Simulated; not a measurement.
# SiO2 (P3_221): excitons and absorption by GW and BSE

Aim: the lowest excitons of SiO2 (P3_221), their binding, and the absorption edge.

Program: an electronic-structure code. Level of theory: G0W0 and the Bethe-Salpeter equation on PBE, plane waves, PAW. Results are calculated unless marked as measured.

### Step 1. The structure

It takes space group P3_221 (No. 154, trigonal). The conventional cell has a = 4.916 Å, b = 4.916 Å, c = 5.408 Å, α = 90.00°, β = 90.00°, γ = 120.00°. Nearest to Si lie 4 O at 1.61 Å. Nearest to O lie 2 Si at 1.61 Å. Farther neighbours and most contacts between anions are not listed.

The cell and positions come from the Crystallography Open Database and are kept as given unless a step says otherwise.

### Step 2. G0W0 for the gap opening

G0W0 replaces the xc potential by the self-energy, built once from these orbitals. Only a window of levels is corrected, while the sums run over the empty bands that the input names. This step takes PAW set soft_1 files.

This step: G0W0 on PBE, plane waves, PAW; PAW set soft_1.

The input, input.yaml:

```yaml
crystal:
  lattice:
    - [4.91636, 0.0, 0.0]
    - [-2.45818, 4.2576926541, 0.0]
    - [0.0, 0.0, 5.4084]
  atoms:
    - { symbol: Si, position: [0.46973, 0.0, 0.6666666667] }
    - { symbol: Si, position: [0.0, 0.46973, 0.3333333333] }
    - { symbol: Si, position: [0.53027, 0.53027, 0.0] }
    - { symbol: O, position: [0.41354, 0.26758, 0.78558] }
    - { symbol: O, position: [0.73242, 0.14596, 0.4522466667] }
    - { symbol: O, position: [0.85404, 0.58646, 0.1189133333] }
    - { symbol: O, position: [0.26758, 0.41354, 0.21442] }
    - { symbol: O, position: [0.14596, 0.73242, 0.5477533333] }
    - { symbol: O, position: [0.58646, 0.85404, 0.8810866667] }
kpoints:
  mp_grid: { grid: [6, 6, 4] }
hamiltonian:
  xc: pbe
  pseudopotentials: { kind: paw, paw: { folder: soft_1 } }
scf:
  occupations: { method: fixed }
gw:
  n_empty_bands: 472
  ecut_chi: 150.0
  qp_bands: [v3, c3]
  qp_kpoints: band_edges
  screening: { model: contour_deformation }
```

The run is started by

```console
> dft run input.yaml --threads 3 --pin off --max-ram 92160MiB --backend cuda --events-out ev --progress --plain --runs-dir out --devices 1 --max-vram 13GiB
```

Numbers of over 12 decimals in the logs are rounded to 6 here.

What it wrote:

```text
GPUs: using 1 of 1 available (devices: 1).
Engine: dft, x86_64-unknown-linux-gnu
Pseudopotentials: kind: paw
Pseudopotential: Si, paw, valence charge 4, recommended cutoff 420 eV (normal), soft_1/Si.paw
Pseudopotential: O, paw, valence charge 6, recommended cutoff 420 eV (normal), soft_1/O.paw
Functional definition: PBE
  parameter kappa = 0.804
  parameter beta = 0.066725
  exchange = pbe_x(kappa = kappa, mu = beta*pi^2/3)
  correlation = pbe_c(beta = beta)
device memory: the entry about to start is reckoned to put 1.3 GiB on a device that reports 63.3 GiB free (of which the cap on the GPU budget leaves the run 13.0 GiB)
GPU FFT provider: cuFFT
GPU libraries: cuBLAS 13.8.2, cuFFT 12.4.0, cuSOLVER 12.3.4
Crystal: 9 atoms, lattice volume = 113.211 Å³
Basis set: ecut = 420 eV, 2209 PW (Γ)
Bands: 33, of which v1, the nominal top of the filled ones, is band 24 counted from 1 (23 counted from 0)
Symmetry: 6 space group operations
Space group: P3221 (ITA 154), of the structure as read, at distance tolerance 4.8e-5 Å
k-points: 24 of 144 (time reversal used)
Non-local potential: Si, projectors of the file, l = 0: 2, l = 1: 2, l = 2: 1
Non-local potential: O, projectors of the file, l = 0: 2, l = 1: 2, l = 2: 1
PAW form: soft (Blöchl's): semilocal exchange-correlation on the pseudo side does not see the compensation charge
PAW one-centre angular grid: Si, 110 points (default); XC on 64 Gauss nodes
PAW one-centre angular grid: O, 110 points (default); XC on 64 Gauss nodes
Initial density: superposition of atomic densities (chi_scale 0.1, normalization cell, long waves kept (reshape's long-wave potential 0.01 eV rms))
[...]
gw.qp_kpoints: band_edges: 23 of 24 stored k-points solved, in 1 pass; an edge of the gap read off the rows below is read off those points alone
    valence top: of the k-points left out ik 23 came nearest to being solved in a further pass, in band 24 (counted from 1, as in the quasiparticle table): it holds the edge there only if its correction is more favourable than any solved in that band by at least 0.583 eV; those differ by 0.059 eV
    conduction bottom: of the k-points left out ik 23 came nearest to being solved in a further pass, in band 25 (counted from 1, as in the quasiparticle table): it holds the edge there only if its correction is more favourable than any solved in that band by at least 3.022 eV; those differ by 0.693 eV
    ik  band        ε_KS         Σx   Σc(E_QP)       V_xc       Z   E_QP_lin       E_QP  E_QP is
     0    22      1.8187   -26.3950     4.1805   -20.3059  0.8052    -0.1209    -0.0899  root
     0    23      2.1901   -26.2848     4.0976   -20.3197  0.8068     0.2940     0.3227  root
     0    24      2.1901   -26.2848     4.0976   -20.3197  0.8068     0.2940     0.3227  root
     0    25      8.4978    -7.8425    -3.4363   -12.4215  0.8666     9.6467     9.6405  root
     0    26     11.8262    -6.6342    -3.9263   -11.9634  0.8588    13.2407    13.2291  root
     0    27     11.8262    -6.6342    -3.9263   -11.9634  0.8588    13.2407    13.2291  root
     1    22      1.9706   -26.5007     4.1680   -20.4459  0.8056     0.0540     0.0839  root
     1    23      2.2799   -26.5713     4.1389   -20.5773  0.8061     0.3965     0.4248  root
[...]
22    24      2.3069   -26.5837     4.1163   -20.6233  0.8067     0.4352     0.4628  root
    22    25     11.4367    -9.8986    -4.1014   -15.7698  0.8473    13.2258    13.2064  root
    22    26     11.7413    -7.2968    -3.7151   -12.3425  0.8570    13.0824    13.0720  root
    22    27     12.1141    -8.5217    -3.8149   -13.8755  0.8503    13.6677    13.6530  root
[key lines of the parts left out:]
SCF converged after 8 iterations
Free energy (F): -5322.167110 eV
Fermi energy:    2.505009 eV
```

The job ended after 95 s (1 × NVIDIA H100 80GB HBM3 (shared by 6 runs) with 3 threads of AMD EPYC 7R13 (Zen 3), shared host; peak memory 2.5 GiB; 2.9 min of CPU time).

Reading the cycles: dr2 is the Hartree energy of the density residual (eV), the measure of convergence; HF is the Harris–Foulkes estimate of the energy, which meets the free energy F at convergence.

This step gave:

```yaml
bands_summed: 496
rpa_eps_infinity_on_this_mesh_eigenvalues: 2.337, 2.337, 2.368
plane_waves_in_the_screening_matrix: 455
q_points_in_the_mesh: 144
g0w0_gap_on_the_mesh: 8.944 eV
k_of_the_valence_top: 0.3333, 0.3333, 0
k_of_the_conduction_bottom: 0, 0, 0
starting_gap_on_the_mesh: 5.993 eV
z_at_the_valence_top: 0.8070
z_at_the_conduction_bottom: 0.8666
least_direct_g0w0_gap_on_the_computed_points: 9.318 eV
```

The gap on the mesh goes from 5.99 eV to 8.94 eV, a correction of +2.95 eV. Between the two edge states, bare exchange in place of the xc potential would open the gap by 10.50 eV, and correlation takes back 7.55 eV.

The least gap on the mesh changes by +2.952 eV and the levels at the start's least direct gap part by 3.010 eV; the latter is taken as a rigid shift (scissors) of the empty bands in the next step.

### Step 3. The Bethe-Salpeter equation

Optical absorption needs the electron-hole interaction, solved here in a basis of vertical transitions on the mesh. The screening is rebuilt for this mesh, statically, with 183 empty bands and 150 eV, which need not match the G0W0 run that gave the shift.

This step: Bethe-Salpeter equation with static RPA screening on PBE, plane waves, PAW; PAW set soft_1.

input.yaml, as its differences from that of step 2:

```diff
@@ -23,6 +23,14 @@
 gw:
-  n_empty_bands: 472
-  ecut_chi: 150.0
-  qp_bands: [v3, c3]
-  qp_kpoints: band_edges
-  screening: { model: contour_deformation }
+  n_empty_bands: 183
+  ecut_chi: 150
+  qp_bands: [v1, c1]
+  qp_kpoints: []
+  bse:
+    transition_bands: [v8, c7]
+    qp_source: scissors
+    spin: both
+    broadening: 0.15
+    e_max: 15
+    de: 0.1
+    n_excitons: 12
+    scissors: 3.01
```

What it wrote:

```text
GPUs: using 1 of 1 available (devices: 1).
[...]
GPU FFT provider: cuFFT
GPU libraries: cuBLAS 13.8.2, cuFFT 12.4.0, cuSOLVER 12.3.4
Crystal: 9 atoms, lattice volume = 113.211 Å³
Basis set: ecut = 420 eV, 2209 PW (Γ)
Bands: 33, of which v1, the nominal top of the filled ones, is band 24 counted from 1 (23 counted from 0)
Symmetry: 6 space group operations
[...]
k-points: 24 of 144 (time reversal used)
[...]
GPU buffer pool allocated for 51840 grid points (all kernels)
[...]
SCF iter   1: F=—  HF=-5327.301246 eV  |F-HF|=—  |Δ(HF+E_count)|=         —  Δρ=1.35e-1  dr2=1.82e1  ethr=3.10e-3  ⟨swp⟩=4.8  Hψ=3624  notcnv=0  defer=143
[...]
SCF iter   8: F=-5322.167110 eV  HF=-5322.167110 eV  |F-HF|=8.16e-9  |Δ(HF+E_count)|=   4.23e-7  Δρ=2.68e-6  dr2=8.08e-9  ethr=2.08e-10  ⟨swp⟩=14.2  Hψ=3991  notcnv=0
SCF 1 converged in 8 iterations: F = -5322.167110 eV  dr2 = 8.08e-9
[...]
NSCF: frozen V_eff on 24 k-points, pencils in batches of 32, up to order 132
[...]
NSCF: frozen V_eff on 24 k-points
G₀W₀ screening: q 1/24
[... further progress lines ...]
BSE kernel: spin channel 1/2
BSE solve: spin channel 1/2
BSE kernel: spin channel 2/2
BSE solve: spin channel 2/2
SCF converged after 8 iterations
Free energy (F): -5322.167110 eV
[...]
Internal energy: -5322.167110 eV  (E = F + TS)
E sigma→0 (E₀):  -5322.167110 eV
Fermi energy:    2.505009 eV
[...]
--- Band table (eV; the first three rows and the last of 24) ---
  k-point 0: bands = [... 20 lower, 1.5021, 1.8187, 2.1901, 2.1901, 8.4978, 11.8262, 11.8262, 12.2813, ... 5 higher]
  k-point 1: bands = [... 20 lower, 1.4313, 1.9706, 2.2799, 2.4090, 9.0967, 11.6629, 11.7571, 11.7824, ... 5 higher]
  k-point 2: bands = [... 20 lower, 1.3000, 2.2895, 2.2895, 2.4143, 10.4511, 10.4511, 11.5718, 12.2627, ... 5 higher]
  k-point 23: bands = [... 20 lower, 1.5720, 1.7429, 1.9221, 1.9221, 11.5196, 12.3043, 12.3043, 12.6082, ... 5 higher]
--- G₀W₀: static screening alone, 144 q-points, 183 empty bands' worth ---
[...]
no quasiparticle row is asked (gw.qp_kpoints: []): no self-energy is formed
--- BSE, the full Hamiltonian: transition bands 17..31 (1-based), QP source scissors Δ = 3.0100 eV, η = 0.1500 eV ---
  direct gap over the transition bands E_g = 9.3177 eV
  independent-particle ε₂ (isotropic): the first peak in photon energy that reaches 0.5 of the largest value on the photon grid stands at 13.1000 eV
  singlet: D = 8144 transitions (at most N_k N_v N_c = 144·9·8), matrices of 176.87 MB by symmetry, their asymmetry as assembled 2.60e-9
    solver: dense (8144 poles)
    ε₂ (isotropic): the first peak in photon energy that reaches 0.5 of the largest value on the photon grid stands at 9.4000 eV
    lowest excitons Ω (binding E_g − Ω): Ω1 = 8.1809 eV (1.1368 eV) Ω2 = 8.1809 eV (1.1368 eV) Ω3 = 8.5264 eV (0.7913 eV)
  triplet (exchange-off; dark — its exciton energies are the physical product): D = 8144 transitions (at most N_k N_v N_c = 144·9·8), matrices of 176.87 MB by symmetry, their asymmetry as assembled 2.60e-9
    solver: dense (8144 poles)
[...]
```

Run time: 52 s. Hardware: 1 × NVIDIA H100 80GB HBM3 (shared by 6 runs) with 3 threads; peak memory 2.3 GiB; 2 min of CPU time.

bse_excitons.tsv:

```text
# bse excitons: channel = singlet, n_excitons = 12 (ranked ascending in energy_ev)
# transition_bands = [17, 31] (1-based inclusive; [v8, c7]), kernel dimension D = 8144 (at most N_k N_v N_c = 144 x 9 x 8), memory of the matrices that symmetry leaves = 176866512 bytes
# qp_source = scissors, shift_ev = 3.010000
# broadening_ev = 0.150000
# hamiltonian = full (excitation and de-excitation coupled)
# exchange_cutoff = 840.000 eV
# solver = dense
# direct_gap_ev = 9.317715
# matrix_asymmetry = 2.595454e-9
# rank	energy_ev	weight_ang2	binding_ev
1	8.180880	6.692020e-2	1.136835
2	8.180880	6.692020e-2	1.136835
3	8.526442	0.000000e0	0.791273
4	8.611744	4.056616e-2	0.705971
5	8.611744	4.056616e-2	0.705971
6	8.858254	1.939777e-2	0.459461
7	8.858254	1.939777e-2	0.459461
8	8.936126	6.064267e-2	0.381589
9	9.004902	5.192949e-7	0.312812
10	9.004902	5.192949e-7	0.312812
11	9.014143	0.000000e0	0.303572
12	9.091730	1.028733e-1	0.225985
```

This step gave:

```yaml
rpa_eps_infinity_on_this_mesh_eigenvalues: 2.335, 2.335, 2.366
lowest_singlet_exciton: 8.181 eV
binding_of_the_lowest_state_below_the_direct_gap: 1.137 eV
direct_gap_of_the_transition_levels: 9.318 eV
transitions_in_the_window: 8144
lowest_triplet_exciton: 7.974 eV
triplet_binding: 1.343 eV
```

The binding is 1.7 times the screened Coulomb term of one mesh cell (0.69 eV), so it is not shown settled.

The lowest singlet stands at 8.181 eV, 1.137 eV under the least direct gap on its mesh.

The ε₂ has structure finer than the step of the table below, so its rows give means over 0.5 eV, whole bins alone (the curve runs from 0 to 15 eV). Peaks (eV: height): BSE xx=yy 9.50: 4.69, 10.60: 3.67; BSE zz 9.40: 5.26, 10.40: 4.15; no interaction, no local fields xx=yy 13.30: 3.14; no interaction, no local fields zz 12.80: 3.06.

Lorentzian half-width 0.15 eV; transition window only. Limits: finite bands, cutoff and mesh; exciton not shown settled in the k mesh. ε₂ against photon energy; means over each step:

```
photon energy (eV)  BSE xx=yy   BSE zz  no interaction, no local fields xx=yy  no interaction, no local fields zz
               0.5     7.4e-4   7.5e-4                                 3.9e-4                              3.8e-4
               1.0    0.00150  0.00153                                 7.9e-4                              7.8e-4
               1.5    0.00230  0.00235                                0.00120                             0.00118
               2.0    0.00318  0.00325                                0.00163                             0.00161
               2.5    0.00415  0.00426                                0.00210                             0.00207
               3.0    0.00528  0.00542                                0.00261                             0.00258
               3.5    0.00660  0.00679                                0.00318                             0.00314
               4.0    0.00821  0.00847                                0.00382                             0.00378
               4.5     0.0102   0.0106                                0.00455                             0.00451
               5.0     0.0128   0.0133                                0.00541                             0.00537
               5.5     0.0162   0.0170                                0.00643                             0.00640
               6.0     0.0210   0.0221                                0.00767                             0.00765
               6.5     0.0280   0.0297                                0.00922                             0.00921
               7.0     0.0391   0.0418                                 0.0112                              0.0112
               7.5     0.0590   0.0634                                 0.0138                              0.0138
               8.0      0.111    0.109                                 0.0173                              0.0174
               8.5      0.220    0.248                                 0.0224                              0.0227
               9.0      0.901     1.36                                 0.0306                              0.0309
               9.5       3.35     3.50                                 0.0469                              0.0462
              10.0       2.42     2.47                                 0.0927                              0.0907
              10.5       3.16     3.43                                  0.242                               0.265
              11.0       2.03     1.41                                  0.617                               0.619
              11.5       1.23     1.12                                  0.965                               0.960
              12.0      0.820    0.859                                   1.30                                1.67
              12.5      0.668    0.592                                   2.18                                2.67
              13.0      0.700    0.510                                   2.96                                2.92
              13.5      0.633    0.471                                   2.98                                2.31
              14.0      0.553    0.323                                   2.55                                2.21
              14.5      0.405    0.217                                   1.67                                1.58
```

(Continued in part 2 of 2.)

[Paths, hosts, dates, memory and timing lines, banners, echoed tables and standing remarks are left out of the program output.]

[Logs are printed without paths, hosts, clocks, repeated set-up lines and the standing remarks that a program may print on its own settings, such as how far it seeks lower states.]

[Runs of the session that timed out or met a known fault of the program may be left out.]

[Cells called generated may have been cut or substituted from an entry of the Crystallography Open Database or the Materials Project.]

[Hosts, paths, dates, database ids (printed as entryN), source tags and the programs' standing remarks are cut or masked in the printed files.]
